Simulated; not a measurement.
Input file for CH6AsBO2, SMILES OB(OC)[AsH2], PBE-D3(BJ)/def2-SVP.

Input for the program:
```yaml
crystal:
  periodic: [false, false, false]
  atoms:
    - {symbol: B, position_ang: [-0.21064414, 0.40258792, -0.47031559]}
    - {symbol: As, position_ang: [0.37795334, -0.46609977, 1.30299029]}
    - {symbol: H, position_ang: [-0.54720850, -1.65911930, 1.13178544]}
    - {symbol: H, position_ang: [-0.63467549, 0.29506273, 2.15379990]}
    - {symbol: O, position_ang: [-0.59592779, 1.70602714, -0.60029531]}
    - {symbol: H, position_ang: [-0.65884991, 2.17359099, 0.23995096]}
    - {symbol: O, position_ang: [-0.10821283, -0.36966454, -1.57650042]}
    - {symbol: C, position_ang: [-0.41208481, 0.16317621, -2.85846528]}
    - {symbol: H, position_ang: [-0.24559467, -0.63037211, -3.59986217]}
    - {symbol: H, position_ang: [-1.46155116, 0.49548631, -2.91215463]}
    - {symbol: H, position_ang: [0.23427418, 1.02374642, -3.09546384]}
basis:
  gaussian:
    orbitals: def2-SVP
hamiltonian:
  xc: pbe
  dispersion: d3bj
relax: {f_tol: 0.002, max_steps: 200}
```

Program output:

```
WARN dft: RAYON_NUM_THREADS=1 ignored (pool sized by the plan → 1); use --threads N
Functional definition: PBE
integrals: 0.06 GiB planned
1309 factors; their error is unknown
mean field: 0.34 GiB planned
mean field evaluation 1: about -66712.1992 eV, gradient 6.7e1 eV
mean field evaluation 2: about -66688.6386 eV, gradient 1.3e2 eV
mean field evaluation 4: about -66720.7977 eV, gradient 6.7e0 eV
mean field evaluation 8: about -66720.8997 eV, gradient 2.0e-1 eV
mean field evaluation 16: about -66720.8361 eV, gradient 3.3e-4 eV
mean field -66720.83611092 eV, -2451.9455020693 hartree, gradient 4.3e-5 eV, S^2 0.000000; 0 other end points of the search recorded, 0 dependent functions left out
the calculation of the forces begins
reference -66720.83614458 eV, -2451.9455033061 hartree; 33, 33 occupied and 85, 85 virtual orbitals, 1309 factors
relax step   1: F+E_penalty+E_count = -66721.04618996 eV  Δ(F+E_penalty+E_count) = +0.000e0 eV  max|allowed force component| = 4.397e-1 eV/Å  Δτ_max = 0.0000 Å  (28 SCF iters, accepted)
these checks for a lower state are left out or cut short: starts, cluster_reference, orbital_swaps, neighbouring_geometries, increment
integrals: 0.06 GiB planned
1309 factors; their error is unknown
mean field: 0.34 GiB planned
mean field -66720.85037341 eV, -2451.9460262062 hartree, gradient 8.6e-6 eV, S^2 0.000000; 0 other end points of the search recorded, 0 dependent functions left out
the calculation of the forces begins
reference -66720.85040719 eV, -2451.9460274476 hartree; 33, 33 occupied and 85, 85 virtual orbitals, 1309 factors
relax step   2: F+E_penalty+E_count = -66721.05957387 eV  Δ(F+E_penalty+E_count) = -1.338e-2 eV  max|allowed force component| = 1.297e-1 eV/Å  Δτ_max = 0.0145 Å  (31 SCF iters, accepted)
these checks for a lower state are left out or cut short: starts, cluster_reference, orbital_swaps, neighbouring_geometries, increment
integrals: 0.06 GiB planned
1309 factors; their error is unknown
mean field: 0.34 GiB planned
mean field evaluation 32: about -66720.8517 eV, gradient 9.1e-6 eV
mean field -66720.85171937 eV, -2451.9460756691 hartree, gradient 9.1e-6 eV, S^2 0.000000; 0 other end points of the search recorded, 0 dependent functions left out
the calculation of the forces begins
reference -66720.85175315 eV, -2451.9460769107 hartree; 33, 33 occupied and 85, 85 virtual orbitals, 1309 factors
relax step   3: F+E_penalty+E_count = -66721.06050466 eV  Δ(F+E_penalty+E_count) = -9.308e-4 eV  max|allowed force component| = 9.469e-2 eV/Å  Δτ_max = 0.0121 Å  (30 SCF iters, accepted)
these checks for a lower state are left out or cut short: starts, cluster_reference, orbital_swaps, neighbouring_geometries, increment
integrals: 0.06 GiB planned
1309 factors; their error is unknown
mean field: 0.34 GiB planned
mean field -66720.85211399 eV, -2451.9460901714 hartree, gradient 8.0e-6 eV, S^2 0.000000; 0 other end points of the search recorded, 0 dependent functions left out
the calculation of the forces begins
reference -66720.85214774 eV, -2451.9460914115 hartree; 33, 33 occupied and 85, 85 virtual orbitals, 1309 factors
relax step   4: F+E_penalty+E_count = -66721.06106498 eV  Δ(F+E_penalty+E_count) = -5.603e-4 eV  max|allowed force component| = 6.554e-2 eV/Å  Δτ_max = 0.0219 Å  (29 SCF iters, accepted)
these checks for a lower state are left out or cut short: starts, cluster_reference, orbital_swaps, neighbouring_geometries, increment
integrals: 0.06 GiB planned
1309 factors; their error is unknown
mean field: 0.34 GiB planned
mean field -66720.85268734 eV, -2451.9461112414 hartree, gradient 8.8e-6 eV, S^2 0.000000; 0 other end points of the search recorded, 0 dependent functions left out
the calculation of the forces begins
reference -66720.85272107 eV, -2451.9461124809 hartree; 33, 33 occupied and 85, 85 virtual orbitals, 1309 factors
relax step   5: F+E_penalty+E_count = -66721.06167635 eV  Δ(F+E_penalty+E_count) = -6.114e-4 eV  max|allowed force component| = 3.205e-2 eV/Å  Δτ_max = 0.0365 Å  (29 SCF iters, accepted)
these checks for a lower state are left out or cut short: starts, cluster_reference, orbital_swaps, neighbouring_geometries, increment
integrals: 0.06 GiB planned
1309 factors; their error is unknown
mean field: 0.34 GiB planned
mean field -66720.85277293 eV, -2451.9461143870 hartree, gradient 8.9e-6 eV, S^2 0.000000; 0 other end points of the search recorded, 0 dependent functions left out
the calculation of the forces begins
reference -66720.85280665 eV, -2451.9461156262 hartree; 33, 33 occupied and 85, 85 virtual orbitals, 1309 factors
relax step   6: F+E_penalty+E_count = -66721.06179632 eV  Δ(F+E_penalty+E_count) = -1.200e-4 eV  max|allowed force component| = 1.755e-2 eV/Å  Δτ_max = 0.0171 Å  (30 SCF iters, accepted)
these checks for a lower state are left out or cut short: starts, cluster_reference, orbital_swaps, neighbouring_geometries, increment
integrals: 0.06 GiB planned
1309 factors; their error is unknown
mean field: 0.34 GiB planned
mean field -66720.85286274 eV, -2451.9461176874 hartree, gradient 1.2e-5 eV, S^2 0.000000; 0 other end points of the search recorded, 0 dependent functions left out
the calculation of the forces begins
reference -66720.85289645 eV, -2451.9461189261 hartree; 33, 33 occupied and 85, 85 virtual orbitals, 1309 factors
relax step   7: F+E_penalty+E_count = -66721.06190692 eV  Δ(F+E_penalty+E_count) = -1.106e-4 eV  max|allowed force component| = 1.294e-2 eV/Å  Δτ_max = 0.0177 Å  (29 SCF iters, accepted)
these checks for a lower state are left out or cut short: starts, cluster_reference, orbital_swaps, neighbouring_geometries, increment
integrals: 0.06 GiB planned
1309 factors; their error is unknown
mean field: 0.34 GiB planned
mean field evaluation 64: about -66720.8529 eV, gradient 3.7e-5 eV
mean field -66720.85293797 eV, -2451.9461204518 hartree, gradient 1.2e-5 eV, S^2 0.000000; 0 other end points of the search recorded, 0 dependent functions left out
the calculation of the forces begins
reference -66720.85297166 eV, -2451.9461216902 hartree; 33, 33 occupied and 85, 85 virtual orbitals, 1309 factors
relax step   8: F+E_penalty+E_count = -66721.06196926 eV  Δ(F+E_penalty+E_count) = -6.234e-5 eV  max|allowed force component| = 1.500e-2 eV/Å  Δτ_max = 0.0132 Å  (30 SCF iters, accepted)
these checks for a lower state are left out or cut short: starts, cluster_reference, orbital_swaps, neighbouring_geometries, increment
integrals: 0.06 GiB planned
1309 factors; their error is unknown
mean field: 0.34 GiB planned
mean field -66720.85299240 eV, -2451.9461224521 hartree, gradient 8.5e-6 eV, S^2 0.000000; 0 other end points of the search recorded, 0 dependent functions left out
the calculation of the forces begins
reference -66720.85302609 eV, -2451.9461236904 hartree; 33, 33 occupied and 85, 85 virtual orbitals, 1309 factors
relax step   9: F+E_penalty+E_count = -66721.06199759 eV  Δ(F+E_penalty+E_count) = -2.832e-5 eV  max|allowed force component| = 1.425e-2 eV/Å  Δτ_max = 0.0070 Å  (24 SCF iters, accepted)
these checks for a lower state are left out or cut short: starts, cluster_reference, orbital_swaps, neighbouring_geometries, increment
integrals: 0.06 GiB planned
1309 factors; their error is unknown
mean field: 0.34 GiB planned
mean field -66720.85271294 eV, -2451.9461121823 hartree, gradient 8.8e-6 eV, S^2 0.000000; 0 other end points of the search recorded, 0 dependent functions left out
the calculation of the forces begins
reference -66720.85274664 eV, -2451.9461134206 hartree; 33, 33 occupied and 85, 85 virtual orbitals, 1309 factors
relax step  10: F+E_penalty+E_count = -66721.06172165 eV  Δ(F+E_penalty+E_count) = +2.759e-4 eV  max|allowed force component| = 4.557e-2 eV/Å  Δτ_max = 0.0074 Å  (31 SCF iters, rejected (line search))
these checks for a lower state are left out or cut short: starts, cluster_reference, orbital_swaps, neighbouring_geometries, increment
integrals: 0.06 GiB planned
1309 factors; their error is unknown
mean field: 0.34 GiB planned
mean field -66720.85303825 eV, -2451.9461241373 hartree, gradient 1.3e-5 eV, S^2 0.000000; 0 other end points of the search recorded, 0 dependent functions left out
the calculation of the forces begins
reference -66720.85307195 eV, -2451.9461253757 hartree; 33, 33 occupied and 85, 85 virtual orbitals, 1309 factors
relax step  11: F+E_penalty+E_count = -66721.06201645 eV  Δ(F+E_penalty+E_count) = -1.886e-5 eV  max|allowed force component| = 6.980e-3 eV/Å  Δτ_max = 0.0036 Å  (23 SCF iters, accepted)
these checks for a lower state are left out or cut short: starts, cluster_reference, orbital_swaps, neighbouring_geometries, increment
integrals: 0.06 GiB planned
1309 factors; their error is unknown
mean field: 0.34 GiB planned
mean field -66720.85305404 eV, -2451.9461247176 hartree, gradient 7.7e-6 eV, S^2 0.000000; 0 other end points of the search recorded, 0 dependent functions left out
the calculation of the forces begins
reference -66720.85308775 eV, -2451.9461259561 hartree; 33, 33 occupied and 85, 85 virtual orbitals, 1309 factors
relax step  12: F+E_penalty+E_count = -66721.06202017 eV  Δ(F+E_penalty+E_count) = -3.722e-6 eV  max|allowed force component| = 9.502e-3 eV/Å  Δτ_max = 0.0041 Å  (24 SCF iters, accepted)
these checks for a lower state are left out or cut short: starts, cluster_reference, orbital_swaps, neighbouring_geometries, increment
integrals: 0.06 GiB planned
1309 factors; their error is unknown
mean field: 0.34 GiB planned
mean field evaluation 96: about -66720.8531 eV, gradient 4.7e-5 eV
mean field -66720.85305992 eV, -2451.9461249337 hartree, gradient 4.7e-5 eV, S^2 0.000000; 0 other end points of the search recorded, 0 dependent functions left out
the calculation of the forces begins
reference -66720.85309363 eV, -2451.9461261722 hartree; 33, 33 occupied and 85, 85 virtual orbitals, 1309 factors
relax step  13: F+E_penalty+E_count = -66721.06202182 eV  Δ(F+E_penalty+E_count) = -1.648e-6 eV  max|allowed force component| = 2.692e-3 eV/Å  Δτ_max = 0.0009 Å  (20 SCF iters, accepted)
these checks for a lower state are left out or cut short: starts, cluster_reference, orbital_swaps, neighbouring_geometries, increment
integrals: 0.06 GiB planned
1309 factors; their error is unknown
mean field: 0.34 GiB planned
mean field -66720.85305868 eV, -2451.9461248881 hartree, gradient 2.8e-5 eV, S^2 0.000000; 0 other end points of the search recorded, 0 dependent functions left out
the calculation of the forces begins
reference -66720.85309239 eV, -2451.9461261267 hartree; 33, 33 occupied and 85, 85 virtual orbitals, 1309 factors
relax step  14: F+E_penalty+E_count = -66721.06202182 eV  Δ(F+E_penalty+E_count) = -4.336e-9 eV  max|allowed force component| = 2.280e-3 eV/Å  Δτ_max = 0.0005 Å  (20 SCF iters, accepted)
these checks for a lower state are left out or cut short: starts, cluster_reference, orbital_swaps, neighbouring_geometries, increment
integrals: 0.06 GiB planned
1309 factors; their error is unknown
mean field: 0.34 GiB planned
mean field -66720.85305681 eV, -2451.9461248191 hartree, gradient 1.7e-5 eV, S^2 0.000000; 0 other end points of the search recorded, 0 dependent functions left out
the calculation of the forces begins
reference -66720.85309051 eV, -2451.9461260577 hartree; 33, 33 occupied and 85, 85 virtual orbitals, 1309 factors
relax step  15: F+E_penalty+E_count = -66721.06202208 eV  Δ(F+E_penalty+E_count) = -2.548e-7 eV  max|allowed force component| = 4.072e-4 eV/Å  Δτ_max = 0.0002 Å  (19 SCF iters, accepted)
integrals: 0.06 GiB planned
1309 factors; their error is unknown
mean field: 0.34 GiB planned
mean field -66720.85305681 eV, -2451.9461248191 hartree, gradient 2.2e-5 eV, S^2 0.000000; 1 other end points of the search recorded, 0 dependent functions left out
the calculation of the forces begins
reference -66720.85309051 eV, -2451.9461260576 hartree; 33, 33 occupied and 85, 85 virtual orbitals, 1309 factors
Total energy: -66721.06205578 eV, -2451.9538053897 hartree
Atom 0 at    -0.207910     0.393720    -0.472667 Å, force     0.000151    -0.000024     0.000106 eV/Å
Atom 1 at     0.400609    -0.508576     1.294551 Å, force    -0.000107    -0.000189    -0.000328 eV/Å
Atom 2 at    -0.651588    -1.621978     1.171420 Å, force     0.000034    -0.000140     0.000136 eV/Å
Atom 3 at    -0.529286     0.348288     2.179357 Å, force    -0.000015     0.000128    -0.000095 eV/Å
Atom 4 at    -0.636662     1.693168    -0.582666 Å, force    -0.000164     0.000407     0.000041 eV/Å
Atom 5 at    -0.722461     2.128018     0.282393 Å, force     0.000018    -0.000103    -0.000105 eV/Å
Atom 6 at    -0.073831    -0.363649    -1.595267 Å, force     0.000042    -0.000106     0.000171 eV/Å
Atom 7 at    -0.396993     0.165701    -2.877852 Å, force     0.000101     0.000006     0.000091 eV/Å
Atom 8 at    -0.227727    -0.630952    -3.627817 Å, force    -0.000015     0.000026     0.000016 eV/Å
Atom 9 at    -1.457646     0.491029    -2.927888 Å, force    -0.000014    -0.000012     0.000037 eV/Å
Atom 10 at     0.240973     1.039652    -3.128096 Å, force    -0.000032     0.000006    -0.000069 eV/Å
Dipole moment:    -0.197447     0.305714    -0.132737 e Å
```

Self-consistency was reached.

Cost: roughly 30 core-seconds.
